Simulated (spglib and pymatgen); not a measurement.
TiTe in P6₃/mmc

Space group P6₃/mmc (No. 194); a = b = 3.6709 Å, c = 7.3021 Å, α = β = 90.00°, γ = 120.00°

```tsv
atom	site	symmetry	x	y	z
Ti	2a	-3m.	0.0000	0.0000	0.0000
Te	2d	-6m2	0.6667	0.3333	0.2500
```

**Question.** What layers does a cut along (101) meet, and what is the surface unit cell?

**Answer.** Surface mesh 3.671 Å × 8.173 Å, angle 103.0°, area 29.24 Å². The stacking repeats (up to a lateral shift) every 2.915 Å. Layers (atoms within 0.1 Å grouped), per mesh:

| layer | height (Å) | atoms | gap to next (Å) |
|---|---|---|---|
| 1 | 0.00 | Ti | 1.21 |
| 2 | 1.21 | Te | 0.24 |
| 3 | 1.46 | Ti | 0.24 |
| 4 | 1.70 | Te | 1.21 |

Structure: Materials Project mp-567832, relaxed with DFT. (spglib and pymatgen; tolerance 0.01 Å.)
